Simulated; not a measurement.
DFT, PBE, plane waves, the program's default PAW files: C, supercell, atoms displaced (from the phase in space group 191, mp-1040425) (C18), 18 atoms. Basis and mesh were picked for this test and aren't claimed converged.

| Item | Result |
|---|---|
| cell | 7.40, 7.40, 20.00 Å; 90, 90, 120° |
| distance to the nearest atom | 1.30 to 1.45 Å |
| task | single point |
| k mesh | 4×4×1 |
| hamiltonian.xc | pbe |
| kind of files | paw |
| scf.occupations.method | fermi_dirac |
| scf.occupations.width | 0.05 eV |
| output.forces | true |
| binding of workers (--pin) | off |
| k-point pools (--kpoint-pools) | 1 |
| memory maximum (--max-ram) | 8GiB |
| accuracy | medium (default) |
| basis.precision | auto (default) |
| basis.xc_grid | 2 (default) |
| scf.eigensolver.kind | auto (default) |
| scf.convergence.dr2_threshold | 1e-07 (default) |
| scf.lower_state_search | light (default) |
| k-points after symmetry | 10 |
| bands at the start | 54 |
| electrons | 72 |
| plane waves at Γ | 18691 |
| cutoff (eV) | 420 |
| FFT grid | 50×50×135 |
| symmetry operations | 1 |

Settings of this run: scf.mixing.algorithm = auto, scf.mixing.preconditioner = kerker, scf.algorithm = auto; 4 threads.

| iteration | dr2 (eV) | Hψ |
|---|---|---|
| 1 | 2.77e-2 | 4399 |
| 2 | 1.02e-2 | 903 |
| 3 | 1.21e-3 | 847 |
| 4 | 3.98e-4 | 745 |
| 5 | 1.48e-4 | 684 |
| 6 | 5.16e-5 | 830 |
| 7 | 3.24e-5 | 694 |
| 8 | 2.13e-5 | 639 |
| 9 | 1.70e-5 | 710 |
| 10 | 1.32e-5 | 653 |
| 11 | 1.04e-5 | 675 |
| 12 | 6.85e-6 | 626 |
| 13 | 4.23e-6 | 686 |
| 14 | 2.76e-6 | 658 |
| 15 | 1.79e-6 | 777 |
| 16 | 1.33e-6 | 855 |
| 17 | 6.57e-7 | 852 |
| 18 | 3.61e-7 | 622 |
| 19 | 1.00e-7 | 1906 |
| 20 | 2.93e-8 | 1574 |

It converged after 20 SCF iterations (all cycles of the run, searches included).

**Question.** The cycle is slow. Which setting should be changed?

**Answer.** One answer among several that fit: scf.mixing.preconditioner = auto (default) (7 SCF iterations (all cycles of the run, searches included)) or scf.mixing.preconditioner = ldos (7 SCF iterations (all cycles of the run, searches included)) or scf.mixing.preconditioner = resta (7 SCF iterations (all cycles of the run, searches included)) or scf.mixing.preconditioner = none (8 SCF iterations (all cycles of the run, searches included)) or scf.mixing.preconditioner = local_kerker (9 SCF iterations (all cycles of the run, searches included)) or scf.mixing.preconditioner = kerker_dos (10 SCF iterations (all cycles of the run, searches included)), all else kept. The other changes of this size gave: scf.mixing.algorithm = broyden (19). The first change moves the result by: energy under 0.001 meV/atom, forces (largest component) 0.16 meV/Å. Counts are of single runs.

Keys are those of the program.
